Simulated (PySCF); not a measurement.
Method: B3LYP-D3(BJ)/def2-TZVP // PBE-D3(BJ)/def2-SVP in PySCF. Gas-phase values, no solvent. One relaxed conformer stands for a flexible species; it need not be the lowest. B3LYP has the VWN-RPA correlation part, as in Gaussian. 

Reference species: [Zr(N(CH3)2)3(Br)] (neutral, multiplicity 1).

```json
{
  "mean_distance_from_the_central_atom_to_its_bonded_neighbours": "2.495 Å",
  "HOMO": "-6.29 eV",
  "HOMO–LUMO gap": "5.72 eV"
}
```

Changed species: [Zr(N(CH3)2)2(Br)2] (2 of 4 N(CH3)2 replaced by Br; the reference has 1 of 4 N(CH3)2 replaced by Br).

Q: Predict the effect on the mean distance from the central atom to its bonded neighbours, HOMO and HOMO–LUMO gap.

A: the mean distance from the central atom to its bonded neighbours is nearly the same; the HOMO decreases by 0.35 eV, to -6.64 eV; the HOMO–LUMO gap falls by 0.73 eV, to 4.99 eV.
